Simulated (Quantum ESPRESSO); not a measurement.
**Quadrupole interaction in K₂TlGaF₆ (changed cell)**

```
CELL_PARAMETERS angstrom
      0.00000     4.59772     4.46115
      4.59772     0.00000     4.46115
      4.59772     4.59772     0.00000
ATOMIC_POSITIONS crystal
  K  0.75000 0.75000 0.75000
  K  0.25000 0.25000 0.25000
  Tl 0.50000 0.50000 0.50000
  Ga 0.00000 0.00000 0.00000
  F  0.78925 0.21075 0.21075
  F  0.21075 0.78925 0.78925
  F  0.21075 0.78925 0.21075
  F  0.78925 0.21075 0.78925
  F  0.21376 0.21376 0.78624
  F  0.78624 0.78624 0.21376
```
The cell was made here from a computed Materials Project entry: strained by -2 % along the cube axis and by +1 % across it, atoms relaxed (PBE without dispersion, pw.x of a modified build of Quantum ESPRESSO, symmetry kept). The parent is K2TlGaF6 in Fm-3m; whether this form has been observed was not checked. Stability against distortions was not tested.

Convention: |Vzz| is the largest principal value, η_Q = (Vxx − Vyy)/Vzz, |C_Q| = |eQVzz/h|. Cores are frozen. Against all-electron runs on small test molecules, this scheme's |Vzz| missed by −8 % on Ga, −6 to +4 % (−29 % in KF) on F. Tl had no test against all-electron runs. Spin–orbit coupling is left out, a limit on Tl.

Quadrupole moments taken as inputs (sizes, barn, from the tables of PySCF and pymatgen): ³⁹K 0.0585, ⁶⁹Ga 0.171.

Q: What do the calculations give at each independent site (field gradients by PBE PAW (JTH datasets; density from pw.x of Quantum ESPRESSO, gradients reconstructed from it by a script), 22.5 Ha, k-mesh 4×4×4 through Γ)?

A: 
```tsv
site	site symmetry	Vzz (10²¹ V/m²)	η_Q	∣C_Q∣ (MHz)
K (atoms 1, 2)	-4m2	under 0.2	–	under 0.27 (³⁹K)
Tl (atom 3)	4/mmm	-4.07	0.00	–
Ga (atom 4)	4/mmm	-1.33	0.00	5.49 (⁶⁹Ga)
F1 (atoms 5, 6, 7, 8)	m2m	8.99	0.03	–
F2 (atoms 9, 10)	4mm	9.33	0.00	–
```
